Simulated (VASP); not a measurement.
# Li2SnF6 (P-31m): formation energy of the defect Li_i (6-fold void), part 4 of 8

Aim: the formation energy and local structure of the defect Li_i (6-fold void) in Li2SnF6 (P-31m). The start is a computed cell from the Materials Project.

VASP 6.6.1, plane waves and PAW; the level of theory is named at each step.

So far. Step 2 (The host at zero pressure): The run ended after 6 ionic steps, 0.012 eV below its first step, once forces and stress met EDIFFG = -0.03. Step 4 (The perfect supercell): The perfect cell has a gap of 5.17 eV on this mesh, with its valence-band top at -1.475 eV, and charged states follow.

**5. Reference Li**

This step: PBEsol; plane waves and PAW (Li) (VASP 6.6.1).

System of this step: Li. Symmetry: Im-3m, No. 229, cubic system. Conventional cell: a = 3.490 Å, b = 3.490 Å, c = 3.490 Å, α = 90.00°, β = 90.00°, γ = 90.00°. Nearest to Li lie 8 Li at 3.02 Å.

The reference for Li is its crystal, relaxed at the cutoff of the large cell.

INCAR

```
SYSTEM = Li
PREC = Normal
ENCUT = 400
EDIFF = 1E-05
NELM = 120
ISMEAR = 1
SIGMA = 0.1
LREAL = Auto
ALGO = Fast
GGA = PS
NBANDS = 6
LORBIT = 11
LWAVE = .FALSE.
LCHARG = .FALSE.
IBRION = 2
NSW = 25
ISIF = 3
EDIFFG = -0.02
POTIM = 0.4
```

POSCAR

```
Li
1.0
   -1.7450000000      1.7450000000      1.7450000000
    1.7450000000     -1.7450000000      1.7450000000
    1.7450000000      1.7450000000     -1.7450000000
Li
1
Direct
    0.0000000000      0.0000000000      0.0000000000
```

KPOINTS

```
Automatic mesh
0
Gamma
11 11 11
0 0 0
```

PAW data sets: Li (PBE family, release 64).

Launch:

```console
$ export OMP_NUM_THREADS=5
$ mpirun -np 1 vasp_std
```

Log:

```text
[banner, memory and clock lines left out]
running    1 mpi-ranks, on    1 nodes
 distrk:  each k-point on    1 cores,    1 groups
 distr:  one band on    1 cores,    1 groups
 Offloading initialized ...    1 GPUs detected
 POSCAR found type information on POSCAR Li
 POSCAR found :  1 types and       1 ions
|                                                                             |
|               ----> ADVICE to this user running VASP <----                  |
|                                                                             |
|     You have a (more or less) 'small supercell' and for smaller cells       |
|     it is recommended to use the reciprocal-space projection scheme!        |
|     The real-space optimization is not efficient for small cells and it     |
|     is also less accurate ...                                               |
|     Therefore, set LREAL=.FALSE. in the INCAR file.                         |
|                                                                             |

 [... a notice as in an earlier step ...]

 LDA part: xc-table for (Slater+PW92), standard interpolation
 POSCAR, INCAR and KPOINTS ok, starting setup
 FFT: planning ... GRIDC
 FFT: planning ... GRID_SOFT
 FFT: planning ... GRID
 WAVECAR not read
 entering main loop
       N       E                     dE             d eps       ncg     rms          rms(c)
DAV:   1    -0.177862195880E+01   -0.17786E+01   -0.14077E+02   720   0.414E+01
DAV:   2    -0.196092343030E+01   -0.18230E+00   -0.13957E+00   912   0.430E+00
DAV:   3    -0.196145922636E+01   -0.53580E-03   -0.53581E-03   732   0.255E-01
DAV:   4    -0.196145993108E+01   -0.70471E-06   -0.70476E-06   918   0.686E-03
DAV:   5    -0.196145993140E+01   -0.32200E-09   -0.27357E-09   738   0.122E-04    0.138E-01
RMM:   6    -0.196065165962E+01    0.80827E-03   -0.18889E-05   660   0.183E-02    0.902E-02
RMM:   7    -0.196015831393E+01    0.49335E-03   -0.58820E-05   663   0.356E-02    0.410E-03
RMM:   8    -0.196014834890E+01    0.99650E-05   -0.32671E-06   436   0.114E-02
   1 F= -.19601483E+01 E0= -.19598932E+01  d E =-.196015E+01
 curvature:   0.00 expect dE= 0.000E+00 dE for cont linesearch  0.000E+00
 trial: gam= 0.00000 g(F)=  0.596E-66 g(S)=  0.532E-03 ort = 0.000E+00 (trialstep = 0.100E+01)
 search vector abs. value=  0.532E-03
 bond charge predicted
       N       E                     dE             d eps       ncg     rms          rms(c)
DAV:   1    -0.196063015161E+01   -0.47184E-03   -0.17479E-04   732   0.452E-02    0.225E-03
RMM:   2    -0.196063016230E+01   -0.10697E-07   -0.13222E-06   280   0.667E-03
   2 F= -.19606302E+01 E0= -.19603719E+01  d E =-.481813E-03
 ZBRENT: can't locate minimum, use default step
 trial-energy change:   -0.000482  1 .order   -0.000484   -0.000532   -0.000436
 step:   4.0000(harm=  5.5262)  dis= 0.00000  next Energy=    -1.961618 (dE=-0.147E-02)
 bond charge predicted
       N       E                     dE             d eps       ncg     rms          rms(c)
DAV:   1    -0.196151340968E+01   -0.88326E-03   -0.16783E-03   684   0.143E-01    0.677E-03
RMM:   2    -0.196151272349E+01    0.68619E-06   -0.14679E-05   494   0.233E-02
   3 F= -.19615127E+01 E0= -.19612454E+01  d E =-.136437E-02
 curvature:  -2.45 expect dE=-0.940E-04 dE for cont linesearch -0.940E-04
 trial: gam=-0.19648 g(F)=  0.973E-67 g(S)=  0.384E-04 ort = 0.143E-03 (trialstep = 0.160E+01)
 search vector abs. value=  0.277E-05
 reached required accuracy - stopping structural energy minimisation
```

Run time: 10 s. Hardware: 1 × NVIDIA H100 80GB HBM3, 81559 MiB with 1 MPI rank of AMD EPYC 7R13 (Zen 3), card shared with another run, shared host; peak memory 1.5 GiB.

Parts of OUTCAR (step 5):

```text
   k-points           NKPTS =     56   k-points in BZ     NKDIM =     56   number of bands    NBANDS=      6

   ENCUT  =  400.0 eV  29.40 Ry    5.42 a.u.   4.93  4.93  4.93*2*pi/ulx,y,z

   NELECT =       1.0000    total number of electrons

 E-fermi :   0.3658

 k-point     1 :       0.0000    0.0000    0.0000
  band No.  band energies     occupation
      1      -3.1847      2.00000
      2      14.9514      0.00000
      3      14.9514      0.00000
      4      14.9514      0.00000
      5      19.5117      0.00000
      6      19.5117      0.00000

  Total       -0.0182102     -0.0182102     -0.0182102     -0.0000000     -0.0000000      0.0000000
  in kB       -1.4167225     -1.4167225     -1.4167225     -0.0000000     -0.0000000      0.0000000
  external PRESSURE =      -1.4167225 kB  Pullay stress =       0.0000000 kB

 POSITION                                       TOTAL-FORCE (eV/Angst)
 -----------------------------------------------------------------------------------
      0.00000      0.00000      0.00000         0.000000     -0.000000      0.000000
 -----------------------------------------------------------------------------------
    total drift:                               -0.000000      0.000000     -0.000000

  FREE ENERGIE OF THE ION-ELECTRON SYSTEM (eV)
  ---------------------------------------------------
  free  energy   TOTEN  =        -1.9615127235 eV

  energy  without entropy=       -1.9607107113  energy(sigma->0) =       -1.96124539

[... 1 part as in an earlier step ...]

[... 15 further parts left out ...]
```

This run has no spin polarisation. Its electron count is odd, so without a moment it is a metal by construction. The k-mesh is coarse for a metal. The run keeps the 48 symmetry operations of its start, so it cannot find a distortion of lower symmetry.

Relaxation path:

| step | energy less that of the first step (eV) | largest force (eV/Å) | pressure (GPa) | volume (Å³) |
| --- | --- | --- | --- | --- |
| 1 | 0.0000 | 0.0000 | -0.51 | 21.25 |
| 2 | -0.0005 | 0.0000 | -0.42 | 21.09 |
| 3 | -0.0014 | 0.0000 | -0.14 | 20.59 |

| conventional cell, symmetrised | before | after | change |
| --- | --- | --- | --- |
| a (Å) | 3.490 | 3.453 | -1.0 % |
| b (Å) | 3.490 | 3.453 | -1.0 % |
| c (Å) | 3.490 | 3.453 | -1.0 % |
| volume (Å³/atom) | 21.25 | 20.59 | -3.1 % |

Final coordinates:

```
Li
1.0
    -1.72674    1.72674    1.72674
     1.72674   -1.72674    1.72674
     1.72674    1.72674   -1.72674
Li
1
Direct
  0.00000 0.00000 0.00000
```

Numbers from this step:

```yaml
electronic_cycles: 12
electrons: 1
free_energy_toten: -1.962 eV
energy_at_zero_smearing: -1.961 eV
fermi_energy: 0.3658 eV
labelled_metallic_from_the_levels_on_this_mesh: yes
```

The run ended after 3 ionic steps, 0.001 eV below its first step, once forces and stress met EDIFFG = -0.02.

Energy at zero smearing: -1.96125 eV.

**6. The defect cell, spin collinear, charge 0**

This step: PBEsol, spin-polarised, with small moments to start from; plane waves and PAW (Li, Sn, F) (VASP 6.6.1).

System of this step: Li_i (6-fold void). The cell holds 73 atoms: 17 Li, 8 Sn and 48 F. Cell: a = 9.891 Å, b = 9.891 Å, c = 9.135 Å, α = 90.0°, β = 90.0°, γ = 120.0°. It derives from Li2SnF6 (Li2SnF6 (P-31m)). Nearest the centre at fractional (0.167, 0.333, 0.000): Li17 at 0.03 Å, F30 at 2.00 Å, F28 at 2.00 Å, F26 at 2.03 Å, F33 at 2.04 Å, F47 at 2.04 Å, F61 at 2.05 Å, Li4 at 2.29 Å.

Atoms within 3.3 Å of the defect's centre start slightly displaced, with symmetry off, so that a distortion can develop. The atoms relax at the host's fixed cell.

INCAR

```
SYSTEM = Li17Sn8F48
PREC = Normal
ENCUT = 400
EDIFF = 1E-05
NELM = 120
ISMEAR = 0
SIGMA = 0.05
LREAL = Auto
ALGO = Fast
GGA = PS
NBANDS = 243
ISPIN = 2
MAGMOM = 0 0 0 0 0 0 0 0 0 0 0 0 0 0 0 0 0.6 0 0 0 0 0 0 0 0 0.6 0 0.6 0 0.6 0 0 0 0 0 0 0 0 0 0 0 0 0 0 0 0 0 0 0 0 0 0 0 0 0 0 0 0 0 0 0 0 0 0 0 0 0 0 0 0 0 0 0
LORBIT = 11
LWAVE = True
LCHARG = .TRUE.
IBRION = 2
NSW = 50
ISIF = 2
EDIFFG = -0.03
POTIM = 0.4
MAXMIX = 40
ISYM = 0
```

POSCAR

```
Li17Sn8F48
1.0
    9.8913460300     -0.0000000008      0.0000000000
   -4.9456731164      8.5661570266      0.0000000000
    0.0000000000      0.0000000000      9.1345879076
Li Sn F
17 8 48
Direct
    0.3333333400      0.1666666600      0.2500000000
    0.1660468200      0.3314573400      0.2511875600
    0.3333333400      0.1666666600      0.7500000000
    0.1632382600      0.3326007700      0.7494770700
    0.3333333400      0.6666666600      0.2500000000
    0.1666666600      0.8333333400      0.2500000000
    0.3333333400      0.6666666600      0.7500000000
    0.1666666600      0.8333333400      0.7500000000
    0.8333333400      0.1666666600      0.2500000000
    0.6666666600      0.3333333400      0.2500000000
    0.8333333400      0.1666666600      0.7500000000
    0.6666666600      0.3333333400      0.7500000000
    0.8333333400      0.6666666600      0.2500000000
    0.6666666600      0.8333333400      0.2500000000
    0.8333333400      0.6666666600      0.7500000000
    0.6666666600      0.8333333400      0.7500000000
    0.1656624300      0.3313676000      0.9971505600
    0.0056133800      0.0033168200      0.9976887800
    0.0000000000      0.0000000000      0.5000000000
    0.9966279000      0.4959031700      0.0057124700
    0.0000000000      0.5000000000      0.5000000000
    0.5000000000      0.0000000000      0.0000000000
    0.5000000000      0.0000000000      0.5000000000
    0.5066029000      0.5032131800      0.0035040500
    0.5000000000      0.5000000000      0.5000000000
    0.1589419300      0.1616884900      0.1269400100
    0.3361287100      0.3361287100      0.3731957100
    0.3329547300      0.4980939200      0.1257654900
    0.1638712900      0.0000000000      0.3731957100
    0.0029796100      0.3337990900      0.1279587200
    0.5000000000      0.1638712900      0.3731957100
    0.1638712900      0.1638712900      0.6268042900
    0.3384534900      0.3317192700      0.8781677700
    0.3361287100      0.5000000000      0.6268042900
    0.1638712900      0.0000000000      0.8731957100
    0.0000000000      0.3361287100      0.6268042900
    0.5000000000      0.1638712900      0.8731957100
    0.1638712900      0.6638712900      0.1268042900
    0.3361287100      0.8361287100      0.3731957100
    0.3361287100      0.0000000000      0.1268042900
    0.1638712900      0.5000000000      0.3731957100
    0.0000000000      0.8361287100      0.1268042900
    0.5000000000      0.6638712900      0.3731957100
    0.1638712900      0.6638712900      0.6268042900
    0.3361287100      0.8361287100      0.8731957100
    0.3361287100      0.0000000000      0.6268042900
    0.1605007800      0.5017604700      0.8764461500
    0.0000000000      0.8361287100      0.6268042900
    0.5000000000      0.6638712900      0.8731957100
    0.6638712900      0.1638712900      0.1268042900
    0.8361287100      0.3361287100      0.3731957100
    0.8361287100      0.5000000000      0.1268042900
    0.6638712900      0.0000000000      0.3731957100
    0.5000000000      0.3361287100      0.1268042900
    0.0000000000      0.1638712900      0.3731957100
    0.6638712900      0.1638712900      0.6268042900
    0.8361287100      0.3361287100      0.8731957100
    0.8361287100      0.5000000000      0.6268042900
    0.6638712900      0.0000000000      0.8731957100
    0.5000000000      0.3361287100      0.6268042900
    0.9936246600      0.1656680800      0.8722183800
    0.6638712900      0.6638712900      0.1268042900
    0.8361287100      0.8361287100      0.3731957100
    0.8361287100      0.0000000000      0.1268042900
    0.6638712900      0.5000000000      0.3731957100
    0.5000000000      0.8361287100      0.1268042900
    0.0000000000      0.6638712900      0.3731957100
    0.6638712900      0.6638712900      0.6268042900
    0.8361287100      0.8361287100      0.8731957100
    0.8361287100      0.0000000000      0.6268042900
    0.6638712900      0.5000000000      0.8731957100
    0.5000000000      0.8361287100      0.6268042900
    0.0000000000      0.6638712900      0.8731957100
```

KPOINTS

```
Automatic mesh
0
Gamma
2 2 1
0 0 0
```

The projector-augmented-wave data sets are Li, Sn and F (PBE family, release 64).

Log:

```text
[banner, memory and clock lines left out]
running    1 mpi-ranks, on    1 nodes
 distrk:  each k-point on    1 cores,    1 groups
 distr:  one band on    1 cores,    1 groups
 Offloading initialized ...    1 GPUs detected
 POSCAR found type information on POSCAR LiSnF
 POSCAR found :  3 types and      73 ions
 [... a notice as in an earlier step ...]

 LDA part: xc-table for (Slater+PW92), standard interpolation
 POSCAR, INCAR and KPOINTS ok, starting setup
 FFT: planning ... GRIDC
 FFT: planning ... GRID_SOFT
 FFT: planning ... GRID
 WAVECAR not read
 entering main loop
       N       E                     dE             d eps       ncg     rms          rms(c)
DAV:   1     0.229677093237E+04    0.22968E+04   -0.18748E+05  3952   0.122E+03
DAV:   2    -0.253328377085E+03   -0.25501E+04   -0.25120E+04  4560   0.328E+02
DAV:   3    -0.391766711671E+03   -0.13844E+03   -0.13721E+03  4608   0.789E+01
DAV:   4    -0.393434395732E+03   -0.16677E+01   -0.16601E+01  4488   0.933E+00
DAV:   5    -0.393458817431E+03   -0.24422E-01   -0.24390E-01  4472   0.107E+00    0.346E+01
RMM:   6    -0.363536538938E+03    0.29922E+02   -0.85601E+01  3888   0.179E+01    0.149E+01
RMM:   7    -0.361972320183E+03    0.15642E+01   -0.87547E+00  3888   0.475E+00    0.837E+00
RMM:   8    -0.361227559453E+03    0.74476E+00   -0.19160E+00  3894   0.315E+00    0.188E+00
RMM:   9    -0.361234184085E+03   -0.66246E-02   -0.28157E-01  3894   0.104E+00    0.767E-01
RMM:  10    -0.361233399434E+03    0.78465E-03   -0.66286E-02  3896   0.499E-01    0.410E-01
RMM:  11    -0.361238253603E+03   -0.48542E-02   -0.36070E-02  3888   0.370E-01    0.359E-01
RMM:  12    -0.361235768004E+03    0.24856E-02   -0.62340E-03  3888   0.171E-01    0.114E-01
RMM:  13    -0.361235921677E+03   -0.15367E-03   -0.32245E-03  3888   0.123E-01    0.588E-02
RMM:  14    -0.361235906050E+03    0.15626E-04   -0.28702E-04  3896   0.358E-02    0.216E-02
RMM:  15    -0.361235914426E+03   -0.83761E-05   -0.75672E-05  3458   0.166E-02
   1 F= -.36123591E+03 E0= -.36122632E+03  d E =-.361236E+03  mag=     0.0346
 curvature:   0.00 expect dE= 0.000E+00 dE for cont linesearch  0.000E+00
 trial: gam= 0.00000 g(F)=  0.174E+01 g(S)=  0.000E+00 ort = 0.000E+00 (trialstep = 0.100E+01)
 search vector abs. value=  0.174E+01
 bond charge predicted
       N       E                     dE             d eps       ncg     rms          rms(c)
DAV:   1    -0.361583519876E+03   -0.34761E+00   -0.18674E+02  3950   0.322E+01    0.261E+00
RMM:   2    -0.361942618719E+03   -0.35910E+00   -0.54297E+00  3888   0.496E+00    0.124E+00
RMM:   3    -0.361882235954E+03    0.60383E-01   -0.31294E-01  3889   0.135E+00    0.981E-01
RMM:   4    -0.361826946117E+03    0.55290E-01   -0.20007E-01  3888   0.892E-01    0.614E-01
RMM:   5    -0.361829017628E+03   -0.20715E-02   -0.29313E-02  3898   0.343E-01    0.470E-01
RMM:   6    -0.361826655719E+03    0.23619E-02   -0.10525E-02  3889   0.220E-01    0.186E-01
RMM:   7    -0.361826919840E+03   -0.26412E-03   -0.68339E-03  3888   0.173E-01    0.105E-01
RMM:   8    -0.361826950079E+03   -0.30239E-04   -0.51253E-04  3895   0.483E-02    0.585E-02
RMM:   9    -0.361827002912E+03   -0.52833E-04   -0.46498E-04  3889   0.461E-02    0.304E-02
RMM:  10    -0.361827034076E+03   -0.31164E-04   -0.74966E-05  3654   0.188E-02    0.183E-02
RMM:  11    -0.361827069587E+03   -0.35511E-04   -0.87240E-05  3680   0.210E-02    0.239E-02
RMM:  12    -0.361827070826E+03   -0.12388E-05   -0.24511E-05  2398   0.112E-02
   2 F= -.36182707E+03 E0= -.36181750E+03  d E =-.591156E+00  mag=     0.0104
[... from here on, the cycles between the ionic steps are left out ...]
   3 F= -.36188432E+03 E0= -.36187473E+03  d E =-.648406E+00  mag=    -0.0019
   4 F= -.36216514E+03 E0= -.36215560E+03  d E =-.280823E+00  mag=     0.0069
   5 F= -.36219592E+03 E0= -.36218640E+03  d E =-.311597E+00  mag=     0.0013
   6 F= -.36229631E+03 E0= -.36228688E+03  d E =-.100396E+00  mag=    -0.0072
   7 F= -.36229712E+03 E0= -.36228770E+03  d E =-.101201E+00  mag=    -0.0029
   8 F= -.36234531E+03 E0= -.36233598E+03  d E =-.481957E-01  mag=     0.0139
   9 F= -.36234952E+03 E0= -.36234022E+03  d E =-.524029E-01  mag=     0.0073
  10 F= -.36237230E+03 E0= -.36236309E+03  d E =-.227828E-01  mag=     0.0058
  11 F= -.36237247E+03 E0= -.36236327E+03  d E =-.229506E-01  mag=     0.0026
  12 F= -.36239157E+03 E0= -.36238251E+03  d E =-.191000E-01  mag=    -0.0048
  13 F= -.36239304E+03 E0= -.36238402E+03  d E =-.205696E-01  mag=    -0.0025
  14 F= -.36240158E+03 E0= -.36239278E+03  d E =-.853774E-02  mag=    -0.0120
  15 F= -.36240175E+03 E0= -.36239293E+03  d E =-.871320E-02  mag=    -0.0029
  16 F= -.36240774E+03 E0= -.36239911E+03  d E =-.598594E-02  mag=     0.0119
  17 F= -.36240965E+03 E0= -.36240125E+03  d E =-.790029E-02  mag=     0.0338
  18 F= -.36241278E+03 E0= -.36240592E+03  d E =-.312679E-02  mag=     0.3081
  19 F= -.36241283E+03 E0= -.36240627E+03  d E =-.317259E-02  mag=     0.3268
  20 F= -.36241764E+03 E0= -.36241228E+03  d E =-.480896E-02  mag=     0.4319
  21 F= -.36242473E+03 E0= -.36242023E+03  d E =-.119018E-01  mag=     0.4930
  22 F= -.36242674E+03 E0= -.36242220E+03  d E =-.201311E-02  mag=     0.5051
  23 F= -.36243106E+03 E0= -.36242640E+03  d E =-.633565E-02  mag=     0.5038
  24 F= -.36242994E+03 E0= -.36242516E+03  d E =-.521078E-02  mag=     0.5077
  25 F= -.36243230E+03 E0= -.36242757E+03  d E =-.756609E-02  mag=     0.5028
  26 F= -.36243562E+03 E0= -.36243089E+03  d E =-.332475E-02  mag=     0.4995
  27 F= -.36244146E+03 E0= -.36243674E+03  d E =-.916637E-02  mag=     0.4999
  28 F= -.36244206E+03 E0= -.36243734E+03  d E =-.976719E-02  mag=     0.5000
  29 F= -.36244480E+03 E0= -.36244008E+03  d E =-.274107E-02  mag=     0.4998
  30 F= -.36244605E+03 E0= -.36244132E+03  d E =-.398387E-02  mag=     0.5000
  31 F= -.36244849E+03 E0= -.36244375E+03  d E =-.244546E-02  mag=     0.5002
  32 F= -.36245069E+03 E0= -.36244589E+03  d E =-.464403E-02  mag=     0.5011
  33 F= -.36245309E+03 E0= -.36244824E+03  d E =-.240260E-02  mag=     0.5031
  34 F= -.36245380E+03 E0= -.36244884E+03  d E =-.310997E-02  mag=     0.5099
  35 F= -.36245381E+03 E0= -.36244887E+03  d E =-.312378E-02  mag=     0.5086
 curvature:  -1.63 expect dE=-0.246E-02 dE for cont linesearch -0.279E-05
 trial: gam= 0.21018 g(F)=  0.151E-02 g(S)=  0.000E+00 ort = 0.168E-03 (trialstep = 0.705E+00)
 search vector abs. value=  0.231E-02
 bond charge predicted
       N       E                     dE             d eps       ncg     rms          rms(c)
DAV:   1    -0.362454262662E+03   -0.44901E-03   -0.20437E-01  3968   0.118E+00    0.722E-02
RMM:   2    -0.362454676837E+03   -0.41418E-03   -0.47212E-03  3888   0.162E-01    0.398E-02
RMM:   3    -0.362454646123E+03    0.30714E-04   -0.20366E-04  3875   0.376E-02    0.276E-02
RMM:   4    -0.362454633332E+03    0.12791E-04   -0.66612E-05  3545   0.179E-02    0.137E-02
RMM:   5    -0.362454631890E+03    0.14422E-05   -0.74632E-06  2353   0.602E-03
  36 F= -.36245463E+03 E0= -.36244966E+03  d E =-.817964E-03  mag=     0.5107
 trial-energy change:   -0.000818  1 .order   -0.000830   -0.001091   -0.000570
 step:   1.4785(harm=  1.4785)  dis= 0.00292  next Energy=  -362.454957 (dE=-0.114E-02)
 reached required accuracy - stopping structural energy minimisation
 writing wavefunctions
```

The job ended after 28 min (1 × NVIDIA H100 80GB HBM3, 81559 MiB with 1 MPI rank; peak memory 2.3 GiB).

(Continued in part 5 of 8.)

[Lines on the potential files, build, host, timing and source positions are cut from VASP's logs without a mark.]

[Logs are printed without paths, hosts, clocks, repeated set-up lines and the standing remarks that a program may print on its own settings, such as how far it seeks lower states.]

[Hosts, paths, dates, database ids (printed as entryN), source tags and the programs' standing remarks are cut or masked in the printed files.]

[In band tables of VASP the shares of atoms and orbitals are scaled to a sum of 1 inside the atoms' spheres.]

[Runs that stopped without an error message from VASP are left out.]
